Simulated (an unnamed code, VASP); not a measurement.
# Ta2NOF (Ta2NOF MXene monolayer) in two plane-wave programs, part 2 of 2

Aim: how closely do two programs agree when they are given the same cell, functional and k mesh? Of the first pair: The structure shown is the start of the unnamed-code relaxation below; VASP solves that cell, so the two are compared at the walk's first step.

VASP 6.6.1 and the unnamed code.

So far: Set-up; the unnamed code: relaxation, PBE with D3(BJ); VASP: single point, PBE with D3(BJ), start cell, pair 1.

**3. VASP: single point, PBE with D3(BJ), start cell, pair 1 (continued)**

Level of this step: PBE with D3(BJ); plane waves and PAW (F, Ta_pv, N, O) (VASP).

Numbers of over 12 decimals in the logs are rounded to 6 here.

Parts of OUTCAR (step 3):

```text
ion  position               nearest neighbor table
   1  0.333  0.667  0.441-   2 2.10   2 2.10   2 2.10
   2  0.667  0.333  0.467-   1 2.10   1 2.10   1 2.10   4 2.21   4 2.21   4 2.21   3 3.08   3 3.08
                             3 3.08
   3  0.333  0.667  0.529-   5 2.19   5 2.19   5 2.19   4 2.21   4 2.21   4 2.21   2 3.08   2 3.08
                             2 3.08
   4  0.000  0.000  0.498-   2 2.21   3 2.21   3 2.21   2 2.21   2 2.21   3 2.21
   5  0.667  0.333  0.559-   3 2.19   3 2.19   3 2.19

  LATTYP: Found a hexagonal cell.
 ALAT       =     3.1545800000
 C/A-ratio  =    12.8546316784

 Subroutine GETGRP returns: Found  6 space group operations
 (whereof  6 operations were pure point group operations)

The static configuration has the point symmetry C_3v.

 Found     19 irreducible k-points:

   k-points           NKPTS =     19   k-points in BZ     NKDIM =     19   number of bands    NBANDS=     26

   dimension x,y,z NGX =    24 NGY =   24 NGZ =  320
   dimension x,y,z NGXF=    48 NGYF=   48 NGZF=  640

   ENCUT  =  520.0 eV  38.22 Ry    6.18 a.u.   5.87  5.87 75.40*2*pi/ulx,y,z

   NELECT =      40.0000    total number of electrons

 k-points in reciprocal lattice and weights: Automatic mesh
   0.00000000  0.00000000  0.00000000       0.007
   0.08333333 -0.00000000  0.00000000       0.042
   0.16666667 -0.00000000  0.00000000       0.042
   0.25000000 -0.00000000  0.00000000       0.042
   0.33333333 -0.00000000  0.00000000       0.042
   0.41666667 -0.00000000  0.00000000       0.042
   0.50000000 -0.00000000  0.00000000       0.021
   0.08333333  0.08333333  0.00000000       0.042
   0.16666667  0.08333333  0.00000000       0.083
[...]
0.33333333  0.25000000  0.00000000       0.083
   0.33333333  0.33333333  0.00000000       0.014

 dipolmoment           0.000000      0.000000      0.157832 electrons x Angstroem

 average (electrostatic) potential at core
       1 -86.6808       2 -46.8408       3 -47.1052       4 -73.3153       5 -78.6822

 E-fermi :  -2.1062

 k-point     1 :       0.0000    0.0000    0.0000
  band No.  band energies     occupation
    ...
     18      -6.3307      2.00000
     19      -3.5865      2.00000
     20      -3.5865      2.00000
     21      -3.2549      2.00000
     22      -2.2380      1.86632
     23      -1.4162      0.00000
     24      -1.4162      0.00000
     25      -1.0836      0.00000
     26      -0.2849      0.00000

 k-point     2 :       0.0833   -0.0000    0.0000
  band No.  band energies     occupation
    ...
     18      -6.4134      2.00000
     19      -3.7360      2.00000
     20      -3.3826      2.00000
     21      -3.1260      2.00000
     22      -2.2048      1.75588
     23      -1.3285      0.00000
     24      -1.3054      0.00000
     25      -0.9483      0.00000
     26      -0.3483      0.00000

 k-point     3 :       0.1667   -0.0000    0.0000
  band No.  band energies     occupation
    ...
     17      -6.6277      2.00000
     18      -6.4006      2.00000
     19      -4.1779      2.00000
     20      -2.8826      2.00000
     21      -2.8229      2.00000
     22      -1.9972      0.20319
     23      -1.2339      0.00000
     24      -0.9799      0.00000
     25      -0.7387      0.00000
     26       0.0337      0.00000

 Edisp (eV)   -1.09966

  Total      -0.13779    -0.13779    -5.47866     0.00000     0.00000     0.00000
  in kB      -0.63172    -0.63172   -25.11712     0.00000     0.00000     0.00000
  external pressure =       -8.79 kB  Pullay stress =        0.00 kB

  energy-cutoff  :      520.00
  volume of cell :      349.47
      direct lattice vectors                 reciprocal lattice vectors
     3.154580000  0.000000000  0.000000000     0.316999410  0.183019723  0.000000000
    -1.577290000  2.731946000  0.000000000     0.000000000  0.366039446  0.000000000
     0.000000000  0.000000000 40.550964000     0.000000000  0.000000000  0.024660326

 POSITION                                       TOTAL-FORCE (eV/Angst)
 -----------------------------------------------------------------------------------
     -0.00000      1.82130     17.90000         0.000000     -0.000000     -3.882883
      1.57729      0.91065     18.94541        -0.000000     -0.000000      6.716274
     -0.00000      1.82130     21.43483        -0.000000     -0.000000     -0.151400
      0.00000      0.00000     20.19012        -0.000000     -0.000000     -0.351344
      1.57729      0.91065     22.65096        -0.000000      0.000000     -2.330647
 -----------------------------------------------------------------------------------
    total drift:                                0.000000     -0.001774      0.000242

  FREE ENERGIE OF THE ION-ELECTRON SYSTEM (eV)
  ---------------------------------------------------
  free  energy   TOTEN  =       -46.8969236561 eV

  energy  without entropy=      -46.8747373085  energy(sigma->0) =      -46.88583048

 vacuum level on the upper side and lower side of the slab         3.560         0.246

 total charge
# of ion       s       p       d       tot
------------------------------------------
    1        1.745   4.404   0.000   6.149
    2        0.249   6.168   2.509   8.926
    3        0.269   6.203   2.234   8.706
    4        1.229   2.507   0.000   3.736
    5        1.572   3.372   0.000   4.944
--------------------------------------------------
tot          5.064  22.654   4.744  32.461

[... 3 further parts left out ...]
```

**4. Differences**

Known differences besides the potentials themselves: the unnamed code cuts the interaction across the vacuum, VASP repeats the sheet with a dipole correction (LDIPOL); the data sets hold 44 valence electrons in the unnamed code (on its default PAW (the set named soft_2) files) and 40 in VASP; the cutoff is 420 eV in the unnamed code and 520 eV in VASP. Total energies have different zeros and are not compared.

Forces (eV/Å; atoms numbered as in POSCAR):

```tsv
atom	unnamed code x, y, z	VASP x, y, z
F1	0.000, 0.000, -3.825	0.000, 0.000, -3.883
Ta2	0.000, 0.000, 6.688	0.000, 0.000, 6.716
Ta3	0.000, 0.000, -0.156	0.000, 0.000, -0.151
N4	0.000, 0.000, -0.334	0.000, 0.000, -0.351
O5	0.000, 0.000, -2.372	0.000, 0.000, -2.331
```

The forces differ by 20 meV/Å r.m.s., which is 1.0 % of the r.m.s. force of 2.094 eV/Å (both taken over all components). Where the cell holds vacuum, a pressure given here is an average over it and none of the material.

**5. The unnamed code: relaxation, PBE with D3(BJ)**

This run makes the geometry at which the two programs are then compared.

The structure compared here is the end of the unnamed-code relaxation.

This is the run of step 2 again, met here at its other cell.

**6. VASP: single point, PBE with D3(BJ), relaxed cell, pair 2**

The same cell, functional, mesh and smearing now go to VASP, with its own data sets.

The input, INCAR:

```
SYSTEM = Ta2NOF
PREC = Accurate
ENCUT = 520
EDIFF = 1E-06
NELM = 120
ISMEAR = -1
SIGMA = 0.05
LREAL = .FALSE.
ALGO = Normal
GGA = PE
IVDW = 12
NBANDS = 26
LASPH = .TRUE.
LORBIT = 11
LWAVE = .FALSE.
LCHARG = .FALSE.
ISIF = 2
LDIPOL = .TRUE.
IDIPOL = 3
DIPOL = 0.5 0.5 0.499
LVHAR = .TRUE.
GGA_COMPAT = .FALSE.
NELMDL = -8
KPAR = 2
```

The input, POSCAR:

```
Ta2NOF
1.0
    3.1446639407      0.0000000000      0.0000000000
   -1.5723319703      2.7233588590      0.0000000000
    0.0000000000      0.0000000000     40.5509642317
F Ta N O
1 2 1 1
Direct
    0.3333333333      0.6666666667      0.4378238319
    0.6666666667      0.3333333333      0.4730926710
    0.3333333333      0.6666666667      0.5288645341
    0.0000000000      0.0000000000      0.4989862163
    0.6666666667      0.3333333333      0.5549175625
```

The input, KPOINTS:

```
Automatic mesh
0
Gamma
12 12 1
0 0 0
```

The projector-augmented-wave data sets are F, Ta_pv, N and O (PBE family, release 64).

Launch:

```
mpirun -np 2 vasp_std
```

What it wrote:

```text
[... set-up lines as in an earlier step ...]
 entering main loop
       N       E                     dE             d eps       ncg     rms          rms(c)
DAV:   1     0.364635376524E+03    0.36464E+03   -0.19441E+04  1236   0.119E+03
DAV:   2    -0.567385193822E+01   -0.37031E+03   -0.36240E+03  1406   0.291E+02
DAV:   3    -0.525394626830E+02   -0.46866E+02   -0.46497E+02  1202   0.107E+02
DAV:   4    -0.537947249179E+02   -0.12553E+01   -0.12467E+01  1296   0.185E+01
[...]
DAV:  29    -0.471595030807E+02   -0.17465E-05   -0.40942E-08   690   0.906E-04    0.248E-04
DAV:  30    -0.471595042868E+02   -0.12062E-05   -0.24821E-08   690   0.634E-04    0.185E-04
DAV:  31    -0.471595050686E+02   -0.78172E-06   -0.18400E-08   688   0.445E-04
   1 F= -.48285807E+02 E0= -.48280645E+02  d E =-.103235E-01
```

From OUTCAR (step 6):

```text
 Edisp (eV)   -1.12630

  Total       0.24698     0.24698     0.14421     0.00000     0.00000     0.00000
  in kB       1.13942     1.13942     0.66532     0.00000     0.00000     0.00000
  external pressure =        0.98 kB  Pullay stress =        0.00 kB

 POSITION                                       TOTAL-FORCE (eV/Angst)
 -----------------------------------------------------------------------------------
     -0.00000      1.81557     17.75418         0.000000      0.000000     -0.025578
      1.57233      0.90779     19.18436        -0.000000     -0.000000     -0.035895
     -0.00000      1.81557     21.44597         0.000000     -0.000000      0.016776
      0.00000      0.00000     20.23437        -0.000000     -0.000000     -0.006126
      1.57233      0.90779     22.50244        -0.000000     -0.000000      0.050823
 -----------------------------------------------------------------------------------
    total drift:                                0.000000     -0.000000     -0.000877

  FREE ENERGIE OF THE ION-ELECTRON SYSTEM (eV)
  ---------------------------------------------------
  free  energy   TOTEN  =       -48.2858070388 eV

  energy  without entropy=      -48.2754835585  energy(sigma->0) =      -48.28064530

[... 1 part as in an earlier step ...]

[... 2 further parts left out ...]
[key lines of the parts left out:]
E-fermi :  -2.6507
```

**7. Side by side**

What differs besides the data sets and the points named for the pairs above, as far as they apply: the data sets hold 44 valence electrons in the unnamed code (on its default PAW (the set named soft_2) files) and 40 in VASP. Total energies have different zeros and are not compared.

The largest component of a force difference here is 50 meV/Å. Where the cell holds vacuum, a pressure given here is an average over it and none of the material.

**8. Outcome**

```
r.m.s. force difference (single point, PBE with D3(BJ), start cell, pair 1)   : 0.97 % of the r.m.s. force
r.m.s. force difference (single point, PBE with D3(BJ), relaxed cell, pair 2) : 18 meV/Å
```

The r.m.s. force difference is 18 meV/Å (single point, PBE with D3(BJ), relaxed cell, pair 2), beyond the 12 meV/Å picked in this series as the mark of a large difference. The data sets hold unlike numbers of valence electrons (44 in the unnamed code and 40 in VASP), so part of the differences may come from the potentials. What causes the difference of the single point, PBE with D3(BJ), relaxed cell, pair 2 pair stays open here. Such differences can come from data sets, numerical settings and the points named under the comparisons, not from the functional's error against experiment.

[Lines on the potential files, build, host, timing and source positions are cut from VASP's logs without a mark.]

[Logs are printed without paths, hosts, clocks, repeated set-up lines and the standing remarks that a program may print on its own settings, such as how far it seeks lower states.]

[Hosts, paths, dates, database ids (printed as entryN), source tags and the programs' standing remarks are cut or masked in the printed files.]

[VASP runs that did not converge can be left out without a line of their own.]
